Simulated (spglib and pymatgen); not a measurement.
## La(NiAs)₂: a form to analyse

The cell below is in an arbitrary setting: basis, origin, orientation and order of atoms are not standard.

```
La(NiAs)2
1.0
   -4.11068     4.11068     0.00000
    0.00000     4.11068     0.00000
   -2.05534     6.16602    -5.01821
As La Ni
2 1 2
Cartesian
 -4.11033  11.17893  -4.81452
 -2.05499   5.01291  -2.56957
 -4.11033   7.06825  -1.18294
 -2.05499   7.06825  -3.69205
 -4.11033   9.12359  -3.69205
```

Problem. Reduce this cell to its standard setting and name the space group.

Solution. Tetragonal, point group 4/mmm, Pearson symbol tI10; the primitive cell holds 5 atoms. Sites, in one of the equivalent choices of origin:

Space group I4/mmm (No. 139); a = 4.1107 Å, b = 4.1107 Å, c = 10.0364 Å, α = 90.00°, β = 90.00°, γ = 90.00°

```
atom  site  symmetry       x       y       z
----  ----  --------  ------  ------  ------
La      2a     4/mmm  0.0000  0.0000  0.0000
Ni      4d      -4m2  0.0000  0.5000  0.2500
As      4e       4mm  0.0000  0.0000  0.3618
```

Structure: Materials Project mp-5982, relaxed with DFT. (spglib and pymatgen; tolerance 0.01 Å.)
